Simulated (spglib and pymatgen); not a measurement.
Simulated powder pattern, Cu Kα1, λ = 1.54056 Å (kinematic, ideal powder, no thermal factors, no anomalous dispersion; the 14 strongest lines at most, above 1 %, up to 2θ = 90°):

```csv
2θ (°),I/Imax (%)
16.30,19
27.73,22
34.42,100
36.96,62
40.13,26
43.58,13
47.06,23
47.27,9.0
48.38,13
53.26,15
58.63,15
64.97,20
68.91,14
78.52,13
```

Problem. Pick the candidate that matches the pattern.
(A) Sm(BO2)3, C2/c (No. 15), a = 9.7113 Å, b = 8.0554 Å, c = 6.2715 Å, α = γ = 90.00°, β = 126.23°
(B) Sm(BIr)4, P4₂/n, origin choice 1 (No. 86), a = b = 7.6856 Å, c = 3.9866 Å, α = β = γ = 90.00°
(C) Sm(CoB)4, P4₂/n, origin choice 1 (No. 86), a = b = 6.9748 Å, c = 3.7722 Å, α = β = γ = 90.00°
(D) Sm4MgIr, F-43m (No. 216), a = b = c = 13.9746 Å, α = β = γ = 90.00°

Solution. B, Sm(BIr)4, P4₂/n, origin choice 1 (No. 86), a = b = 7.6856 Å, c = 3.9866 Å, α = β = γ = 90.00°

Other candidates: Sm(CoB)4, DFT-relaxed, Materials Project mp-1105839; Sm(BO2)3, DFT-relaxed, Materials Project mp-11709; Sm4MgIr, DFT-relaxed, Materials Project mp-1208958.

Coordinates from mp-1188143 of the Materials Project (computed, not measured). Worked out with spglib and pymatgen to 0.01 Å.
